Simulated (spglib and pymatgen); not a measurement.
Rb2O in P3

Space group P3 (No. 143); a = b = 7.393 Å, c = 6.612 Å, α = β = 90.00°, γ = 120.00°

| atom | site | symmetry | x | y | z |
|---|---|---|---|---|---|
| Rb | 3d | 1 | 0.6604 | 0.0007 | 0.8552 |
| Rb | 3d | 1 | 0.0014 | 0.3259 | 0.4566 |
| O | 1b | 3.. | 0.3333 | 0.6667 | 0.6487 |
| O | 1a | 3.. | 0.0000 | 0.0000 | 0.6775 |
| O | 1c | 3.. | 0.6667 | 0.3333 | 0.6397 |

Task: List all atoms of the conventional cell.

Result: 9 atoms, in fractional coordinates:

| atom | x | y | z |
|---|---|---|---|
| Rb | 0.3403 | 0.3396 | 0.8552 |
| Rb | 0.6604 | 0.0007 | 0.8552 |
| Rb | 0.9993 | 0.6597 | 0.8552 |
| Rb | 0.0014 | 0.3259 | 0.4566 |
| Rb | 0.3245 | 0.9986 | 0.4566 |
| Rb | 0.6741 | 0.6755 | 0.4566 |
| O | 0.3333 | 0.6667 | 0.6487 |
| O | 0.0000 | 0.0000 | 0.6775 |
| O | 0.6667 | 0.3333 | 0.6397 |

Coordinates from mp-776922 of the Materials Project (computed, not measured). (spglib and pymatgen; tolerance 0.01 Å.)
